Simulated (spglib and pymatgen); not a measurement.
Sr2Ta2O7: one structure

An unreduced description of a crystal follows.

```yaml
crystal:
  lattice:
    - [2.55994, -2.69078, 1.37635]
    - [-4.33254, -3.54891, 1.12016]
    - [2.41162, -6.68808, -11.86164]
  atoms:
    - { symbol: O, position: [0.04277, 0.48365, 0.42009] }
    - { symbol: O, position: [0.59517, 0.74175, 0.31529] }
    - { symbol: O, position: [0.68857, 0.24175, 0.12849] }
    - { symbol: O, position: [0.93567, 0.00345, 0.63429] }
    - { symbol: O, position: [0.79087, 0.74175, 0.92389] }
    - { symbol: O, position: [0.14187, 0.49175, 0.22189] }
    - { symbol: O, position: [0.34807, 0.50345, 0.80949] }
    - { symbol: O, position: [0.04277, 0.99985, 0.42009] }
    - { symbol: O, position: [0.24097, 0.49985, 0.02369] }
    - { symbol: O, position: [0.49287, 0.24175, 0.51989] }
    - { symbol: O, position: [0.93567, 0.48005, 0.63429] }
    - { symbol: O, position: [0.34807, 0.98005, 0.80949] }
    - { symbol: O, position: [0.24097, 0.98365, 0.02369] }
    - { symbol: O, position: [0.14187, 0.99175, 0.22189] }
    - { symbol: Sr, position: [0.58867, 0.24175, 0.32829] }
    - { symbol: Sr, position: [0.42817, 0.74175, 0.64929] }
    - { symbol: Sr, position: [0.69507, 0.74175, 0.11549] }
    - { symbol: Sr, position: [0.85557, 0.24175, 0.79449] }
    - { symbol: Ta, position: [0.19677, 0.24175, 0.11209] }
    - { symbol: Ta, position: [0.30137, 0.74175, 0.90289] }
    - { symbol: Ta, position: [0.08697, 0.74175, 0.33169] }
    - { symbol: Ta, position: [0.98237, 0.24175, 0.54089] }
```

Task: Determine the space group and list the independent atoms.

Result: Orthorhombic, point group mmm, Pearson symbol oS44; the primitive cell holds 22 atoms. Sites, in one of the equivalent choices of origin:

Space group Cmcm (No. 63); a = 3.9608 Å, b = 27.3732 Å, c = 5.7114 Å, α = β = γ = 90.00°

```json
[
 {"atom": "Sr", "site": "4c", "symmetry": "m2m", "x": "0.0000", "y": "0.2863", "z": "0.2500"},
 {"atom": "Sr", "site": "4c", "symmetry": "m2m", "x": "0.0000", "y": "0.5532", "z": "0.2500"},
 {"atom": "Ta", "site": "4c", "symmetry": "m2m", "x": "0.0000", "y": "0.1595", "z": "0.2500"},
 {"atom": "Ta", "site": "4c", "symmetry": "m2m", "x": "0.0000", "y": "0.0549", "z": "0.7500"},
 {"atom": "O", "site": "4a", "symmetry": "2/m..", "x": "0.0000", "y": "0.0000", "z": "0.0000"},
 {"atom": "O", "site": "4c", "symmetry": "m2m", "x": "0.0000", "y": "0.4533", "z": "0.2500"},
 {"atom": "O", "site": "8f", "symmetry": "m..", "x": "0.0000", "y": "0.0991", "z": "0.0081"},
 {"atom": "O", "site": "8f", "symmetry": "m..", "x": "0.0000", "y": "0.2062", "z": "0.0117"},
 {"atom": "O", "site": "4c", "symmetry": "m2m", "x": "0.0000", "y": "0.6490", "z": "0.2500"}
]
```

Structure: Materials Project mp-12286, relaxed with DFT. By spglib and pymatgen, symprec 0.01 Å.
